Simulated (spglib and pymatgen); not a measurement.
**Y8Rh5C12 structure problem**

This cell was written in a non-standard basis with a shifted origin.

```xyz
25
Lattice="-1.9526 6.4721 4.7316 4.7146 -4.6630 -3.3712 0.9203 9.7623 -10.1639" Properties=species:S:1:pos:R:3 pbc="T T T"
C     -0.2516     4.5390     2.3382
C     -0.4554    13.5513    -4.5458
C      4.1193     4.6540    -6.6891
C      2.0001    10.1564    -5.0167
C      1.7908     6.8007    -4.8163
C      1.4258     4.0681    -0.4412
C      1.8602     5.9221    -3.7888
C     -0.3860    12.6727    -3.5183
C     -0.9413     5.6430     2.2705
C      2.0390    10.9229    -6.1149
C     -0.6342     8.5505    -2.2197
C      0.7360     5.1721    -0.5089
Rh     2.5995     2.5241    -0.7710
Rh     0.1051     6.8379    -1.4433
Rh     3.0954     3.9964    -3.7357
Rh     3.0240    10.8140    -7.9702
Rh     1.2996    12.6355    -6.8914
Y     -0.1391     2.1758     0.5654
Y      3.9071     2.3161    -7.8364
Y      4.1648     6.0222    -8.6011
Y      0.3289     3.9782    -2.7816
Y      1.5757     4.7346    -6.3190
Y      3.0285     9.0231   -10.2847
Y      2.5761     1.0632    -3.4678
Y      1.7816     8.2667    -6.7472
```

Problem. Determine the space group and list the independent atoms.

Solution. Monoclinic, point group 2/m, Pearson symbol mS50; the primitive cell holds 25 atoms. Sites, in one of the equivalent choices of origin:

Space group C2/m (No. 12); a = 28.019 Å, b = 3.571 Å, c = 7.439 Å, α = γ = 90.00°, β = 93.81°

| atom | site | symmetry | x | y | z |
|---|---|---|---|---|---|
| Y | 4i | m | 0.2064 | 0.5000 | 0.1161 |
| Y | 4i | m | 0.3003 | 0.0000 | 0.3907 |
| Y | 4i | m | 0.4120 | 0.0000 | 0.1715 |
| Y | 4i | m | 0.0468 | 0.5000 | 0.2971 |
| Rh | 2a | 2/m | 0.0000 | 0.0000 | 0.0000 |
| Rh | 4i | m | 0.1099 | 0.0000 | 0.4924 |
| Rh | 4i | m | 0.1168 | 0.0000 | 0.1280 |
| C | 4i | m | 0.0228 | 0.0000 | 0.7555 |
| C | 4i | m | 0.0479 | 0.0000 | 0.6141 |
| C | 4i | m | 0.1683 | 0.0000 | 0.3470 |
| C | 4i | m | 0.2162 | 0.0000 | 0.3646 |
| C | 4i | m | 0.3413 | 0.5000 | 0.1258 |
| C | 4i | m | 0.2931 | 0.5000 | 0.1311 |

Coordinates from mp-1191584 of the Materials Project (computed, not measured). (spglib and pymatgen; tolerance 0.01 Å.)
